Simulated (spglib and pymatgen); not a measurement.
## Nb3VS6: a form to analyse

```yaml
crystal:
  lattice:
    - [5.81984, 0.00000, 0.00000]
    - [-2.90992, 5.04013, 0.00000]
    - [0.00000, 0.00000, 12.23902]
  atoms:
    - { symbol: Nb, position: [0.33333, 0.66667, 0.50226] }
    - { symbol: Nb, position: [0.66667, 0.33333, 0.00226] }
    - { symbol: Nb, position: [0.33333, 0.66667, 0.99774] }
    - { symbol: Nb, position: [0.66667, 0.33333, 0.49774] }
    - { symbol: Nb, position: [0.00000, 0.00000, 0.50000] }
    - { symbol: Nb, position: [0.00000, 0.00000, 0.00000] }
    - { symbol: V, position: [0.66667, 0.33333, 0.75000] }
    - { symbol: V, position: [0.33333, 0.66667, 0.25000] }
    - { symbol: S, position: [0.66567, 0.66858, 0.37158] }
    - { symbol: S, position: [0.99709, 0.66567, 0.87158] }
    - { symbol: S, position: [0.33142, 0.99709, 0.37158] }
    - { symbol: S, position: [0.33433, 0.33142, 0.87158] }
    - { symbol: S, position: [0.00291, 0.33433, 0.37158] }
    - { symbol: S, position: [0.66858, 0.00291, 0.87158] }
    - { symbol: S, position: [0.33142, 0.33433, 0.12842] }
    - { symbol: S, position: [0.33433, 0.00291, 0.62842] }
    - { symbol: S, position: [0.00291, 0.66858, 0.12842] }
    - { symbol: S, position: [0.66858, 0.66567, 0.62842] }
    - { symbol: S, position: [0.66567, 0.99709, 0.12842] }
    - { symbol: S, position: [0.99709, 0.33142, 0.62842] }
```

Task: Compute the reciprocal basis b1, b2, b3 (a_i·b_j = 2π δ_ij).

Result: rows in 1/Å:
```
1.0796  0.6233  0.0000
0.0000  1.2466  0.0000
0.0000  0.0000  0.5134
```

Zone volume 0.6909 Å⁻³.

Task: Reduce the Γ-centred 5×5×2 Monkhorst–Pack mesh by symmetry and time reversal: how many points are left?

Result: 10 of 50.

Structure: Materials Project mp-15958, relaxed with DFT. (spglib and pymatgen; tolerance 0.01 Å.)
